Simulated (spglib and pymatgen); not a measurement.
PrSbPd in P6₃/mmc

```cif
data_Pd2Pr2Sb2
_chemical_formula_sum 'Pr2 Sb2 Pd2'
_space_group_name_H-M_alt 'P63/mmc'
_space_group_IT_number 194
_space_group_name_Hall '-P 6c 2c'
_cell_length_a 4.59765
_cell_length_b 4.59765
_cell_length_c 8.15274
_cell_angle_alpha 90.000
_cell_angle_beta 90.000
_cell_angle_gamma 120.000
loop_
_atom_site_label
_atom_site_type_symbol
_atom_site_symmetry_multiplicity
_atom_site_Wyckoff_symbol
_atom_site_fract_x
_atom_site_fract_y
_atom_site_fract_z
_atom_site_occupancy
Pr1 Pr 2 a 0.00000 0.00000 0.00000 1
Sb1 Sb 2 d 0.66667 0.33333 0.25000 1
Pd1 Pd 2 c 0.33333 0.66667 0.25000 1
```

Do the factor-group analysis of the Γ-point phonons.

Point group 6/mmm, 6 atoms in the primitive cell, 18 modes. Γ = 2B1g + 2E2g + 3A2u + B2u + 3E1u + E2u. Acoustic: A2u + E1u. IR active: 2A2u + 2E1u. Raman active: 2E2g. Silent: 2B1g + B2u + E2u. (Labels as in phonopy's character tables, standard setting.)

State what symmetry allows for the dielectric, piezoelectric and elastic tensors.


```
Quantity                                                                               Result
------------------------  -------------------------------------------------------------------
Point group                                                                             6/mmm
Centre of inversion                                                                       yes
Chiral (Sohncke) group                                                                     no
Spontaneous polarisation                                                            forbidden
Dielectric tensor                                       2 independent; non-zero ε11, ε22, ε33
Piezoelectric tensor                                                                 all zero
Elastic tensor            5 independent; non-zero C11, C12, C13, C22, C23, C33, C44, C55, C66
```

(Cartesian frame: a along x, b in the xy plane; Voigt indices.)

Coordinates from mp-1018899 of the Materials Project (computed, not measured). (spglib and pymatgen; tolerance 0.01 Å.)
